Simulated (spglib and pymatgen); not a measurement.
Co4H in P-3m1

Space group P-3m1 (No. 164); a = b = 2.517 Å, c = 8.094 Å, α = β = 90.00°, γ = 120.00°

```tsv
atom	site	symmetry	x	y	z
Co	2d	3m.	0.6667	0.3333	0.1341
Co	2d	3m.	0.3333	0.6667	0.3768
H	1a	-3m.	0.0000	0.0000	0.0000
```

Problem. Expand the sites to the full conventional cell.

Solution. 5 atoms, in fractional coordinates:

```
atom       x       y       z
----  ------  ------  ------
Co    0.3333  0.6667  0.8659
Co    0.6667  0.3333  0.1341
Co    0.3333  0.6667  0.3768
Co    0.6667  0.3333  0.6232
H     0.0000  0.0000  0.0000
```

Structure: Materials Project mp-1226072, relaxed with DFT. Analysis: spglib and pymatgen, 0.01 Å.
